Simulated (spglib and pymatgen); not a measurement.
```cif
data_B4Ir10Sc4Si2
_chemical_formula_sum 'Sc4 Si2 B4 Ir10'
_space_group_name_H-M_alt 'P4/mbm'
_space_group_IT_number 127
_space_group_name_Hall '-P 4 2ab'
_cell_length_a 9.24688
_cell_length_b 9.24688
_cell_length_c 3.13393
_cell_angle_alpha 90.000
_cell_angle_beta 90.000
_cell_angle_gamma 90.000
loop_
_atom_site_label
_atom_site_type_symbol
_atom_site_symmetry_multiplicity
_atom_site_Wyckoff_symbol
_atom_site_fract_x
_atom_site_fract_y
_atom_site_fract_z
_atom_site_occupancy
Sc1 Sc 4 g 0.32464 0.17536 0.00000 1
Si1 Si 2 a 0.00000 0.00000 0.00000 1
B1 B 4 g 0.12351 0.37649 0.00000 1
Ir1 Ir 2 c 0.00000 0.50000 0.50000 1
Ir2 Ir 8 j 0.07015 0.21228 0.50000 1
```

Decompose the zone-centre vibrations into irreducible representations and say which are IR or Raman active.

Point group 4/mmm, 20 atoms in the primitive cell, 60 modes. Γ = 4A1g + 4A2g + 4B1g + 4B2g + 4Eg + 2A1u + 5A2u + 4B1u + B2u + 12Eu. Acoustic: A2u + Eu. IR active: 4A2u + 11Eu. Raman active: 4A1g + 4B1g + 4B2g + 4Eg. Silent: 4A2g + 2A1u + 4B1u + B2u. (Labels as in phonopy's character tables, standard setting.)

State what symmetry allows for the dielectric, piezoelectric and elastic tensors.

Point group: 4/mmm
Centre of inversion: yes
Chiral (Sohncke) group: no
Spontaneous polarisation: forbidden
Dielectric tensor: 2 independent; non-zero ε11, ε22, ε33
Piezoelectric tensor: all zero
Elastic tensor: 6 independent; non-zero C11, C12, C13, C22, C23, C33, C44, C55, C66

(Cartesian frame: a along x, b in the xy plane; Voigt indices.)

The structure is the DFT-relaxed one (GGA, GGA+U or r2SCAN) of Materials Project entry mp-22014. By spglib and pymatgen, symprec 0.01 Å.
